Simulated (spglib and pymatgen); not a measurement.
```yaml
crystal:
  lattice:
    - [0.00000, 4.34486, 4.34486]
    - [4.34486, 0.00000, 4.34486]
    - [4.34486, 4.34486, 0.00000]
  atoms:
    - { symbol: Ba, position: [0.75000, 0.75000, 0.75000] }
    - { symbol: Ba, position: [0.25000, 0.25000, 0.25000] }
    - { symbol: La, position: [0.50000, 0.50000, 0.50000] }
    - { symbol: Re, position: [0.00000, 0.00000, 0.00000] }
    - { symbol: O, position: [0.77162, 0.77162, 0.22838] }
    - { symbol: O, position: [0.22838, 0.22838, 0.77162] }
    - { symbol: O, position: [0.22838, 0.77162, 0.77162] }
    - { symbol: O, position: [0.77162, 0.22838, 0.22838] }
    - { symbol: O, position: [0.77162, 0.22838, 0.77162] }
    - { symbol: O, position: [0.22838, 0.77162, 0.22838] }
```

Compute the reciprocal basis b1, b2, b3 (a_i·b_j = 2π δ_ij).

rows in 1/Å:
```
-0.7231   0.7231   0.7231
 0.7231  -0.7231   0.7231
 0.7231   0.7231  -0.7231
```

Zone volume 1.512 Å⁻³.

Reduce the Γ-centred 9×9×9 Monkhorst–Pack mesh by symmetry and time reversal: how many points are left?

35 of 729.

Structure: Materials Project mp-20958, relaxed with DFT. Analysis: spglib and pymatgen, 0.01 Å.
